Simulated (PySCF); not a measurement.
Gas-phase reaction: 2 GeCl₃ + O₂ ⇌ 2 GeO + 6 Cl

Energies from PySCF, thermal terms from the rigid-rotor harmonic-oscillator model, ideal gas at 1 bar. † marks an energy on the PBE0/def2-TZVP geometry and frequencies. MP2 freezes the core. Open shells (unrestricted): GeCl₃ (multiplicity 2), O₂ (multiplicity 3), Cl (multiplicity 2, electronic degeneracy 6); the rest are closed-shell singlets. Spin-orbit splitting is ignored; it lowers the true energy and changes the entropy of Cl. Ge: all electrons, no relativistic terms. GeCl₃: computed as isolated molecules; such fragments, hydroxides, amides, oligomers or adducts are transient or little studied in the gas. MP2 isn't extrapolated to the basis-set limit; its ΔH°(298 K) is 1051.8 kJ in def2-SVP and 1173.1 kJ in def2-TZVPP. The harmonic model lacks anharmonicity and excited electronic states, which grow with temperature; levels with a mode under 35 cm⁻¹ are left out.

```json
[
 {"level": "HF/def2-TZVP†", "ΔE electronic, kJ": "939", "ΔH°(298 K), kJ": "933", "ΔS°(298 K), J/K": "580", "ΔG°(2000 K), kJ": "-228"},
 {"level": "MP2/def2-SVP†", "ΔE electronic, kJ": "1059", "ΔH°(298 K), kJ": "1052", "ΔS°(298 K), J/K": "580", "ΔG°(2000 K), kJ": "-109"},
 {"level": "MP2/def2-TZVPP†", "ΔE electronic, kJ": "1180", "ΔH°(298 K), kJ": "1173", "ΔS°(298 K), J/K": "580", "ΔG°(2000 K), kJ": "12"},
 {"level": "PBE0/def2-QZVP†", "ΔE electronic, kJ": "1271", "ΔH°(298 K), kJ": "1264", "ΔS°(298 K), J/K": "580", "ΔG°(2000 K), kJ": "103"},
 {"level": "r2SCAN/def2-TZVP†", "ΔE electronic, kJ": "1305", "ΔH°(298 K), kJ": "1298", "ΔS°(298 K), J/K": "580", "ΔG°(2000 K), kJ": "138"}
]
```
ΔH° is lowest at HF/def2-TZVP† and highest at r2SCAN/def2-TZVP†. No reference value is set beside these.
